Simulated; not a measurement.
DFT, PBE, plane waves, the program's default PAW files: K2PdBr4, atoms displaced (from the phase in space group 123, mp-27138) (K2Br4Pd), 7 atoms. Basis and mesh were picked for this test and aren't claimed converged.

```yaml
cell: 7.43, 7.43, 4.33 Å; 90, 90, 90°
distance_to_the_nearest_atom: 2.45 to 3.38 Å
task: md
k mesh: 2×2×4
hamiltonian.xc: pbe
kind_of_files: paw
scf.occupations.method: fermi_dirac
scf.occupations.width: 0.05 eV
output.forces: true
md.timestep: 1 fs
md.n_steps: 12
md.ensemble: nve
md.temperature: 1000 K
md.initial_velocities: maxwell_boltzmann
md.seed: 7
binding of workers (--pin): off
k-point pools (--kpoint-pools): 1
memory maximum (--max-ram): 8GiB
accuracy: medium (default)
basis.precision: auto (default)
basis.xc_grid: 2 (default)
scf.mixing.preconditioner: auto (default)
scf.convergence.dr2_threshold: 7e-09 (default)
scf.lower_state_search: light (default)
k-points after symmetry: 12
bands_at_the_start: 39
electrons: 64
plane waves at Γ: 4671
cutoff (eV): 420
FFT grid: 50×50×30
symmetry_operations: 1
```

One run each.

All on 4 threads. Base settings, kept where nothing else is said: scf.eigensolver.kind = auto (default), scf.mixing.algorithm = auto (default) (md.density_extrapolation not set). The settings tried:
- md.density_extrapolation = second_order
- scf.mixing.algorithm = anderson
- the base settings
- scf.mixing.algorithm = broyden
- scf.eigensolver.kind = davidson
- md.density_extrapolation = none
- md.density_extrapolation = transplant

**Question.** Which settings need the fewest SCF iterations (all cycles of the run, searches included), which the most, and do any fail to converge?

**Answer.** Fewest SCF iterations (all cycles of the run, searches included): md.density_extrapolation = second_order (43). Most among those that reach the base run's result: md.density_extrapolation = none (103). All converged.

```json
[
 {"setting": "md.density_extrapolation = second_order", "SCF iterations (all cycles of the run, searches included)": "43", "applications of H to a band": "65477", "end": "converged"},
 {"setting": "scf.eigensolver.kind = davidson", "SCF iterations (all cycles of the run, searches included)": "62", "applications of H to a band": "97370", "end": "converged"},
 {"setting": "scf.mixing.algorithm = broyden", "SCF iterations (all cycles of the run, searches included)": "63", "applications of H to a band": "73716", "end": "converged"},
 {"setting": "scf.mixing.algorithm = anderson", "SCF iterations (all cycles of the run, searches included)": "63", "applications of H to a band": "75452", "end": "converged"},
 {"setting": "the base settings", "SCF iterations (all cycles of the run, searches included)": "64", "applications of H to a band": "75289", "end": "converged"},
 {"setting": "md.density_extrapolation = transplant", "SCF iterations (all cycles of the run, searches included)": "79", "applications of H to a band": "93581", "end": "converged"},
 {"setting": "md.density_extrapolation = none", "SCF iterations (all cycles of the run, searches included)": "103", "applications of H to a band": "115718", "end": "converged"}
]
```

An iteration's cost differs between solvers, so these counts don't give the time.

Keys are those of the program.
